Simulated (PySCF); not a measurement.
Gas-phase reaction: 6 ethylsilane + C4H6 (butadiene) → 4 Si(CH3)4 + Si2H6

Computed with PySCF and rigid-rotor harmonic-oscillator thermochemistry at 1 bar. † marks an energy on the PBE0/def2-TZVP geometry and frequencies; other levels use their own. 6-31G* has spherical d functions here. All species are closed-shell singlets. B3LYP is the form with VWN-RPA correlation. The harmonic model lacks anharmonicity and excited electronic states, which grow with temperature; levels with a mode under 35 cm⁻¹ are left out. Internal rotation in ethylsilane, C4H6 (butadiene), Si(CH3)4, Si2H6 is treated as a harmonic vibration of one conformer, which makes the entropy rough.

```tsv
level	ΔE electronic, kJ	ΔH°(298 K), kJ	ΔS°(298 K), J/K	ΔG°(600 K), kJ
B3LYP/6-31G*	-611	-564	-361	-356
B3LYP/def2-TZVP†	-642	-599	-365	-389
HF/6-31G*	-579	-539	-369	-326
r2SCAN/def2-TZVP†	-747	-705	-365	-494
LDA/def2-TZVP†	-768	-725	-365	-515
ωB97X-V/def2-TZVP†	-723	-680	-365	-470
```
ΔH° is lowest at LDA/def2-TZVP† and highest at HF/6-31G*. No reference value is set beside these.
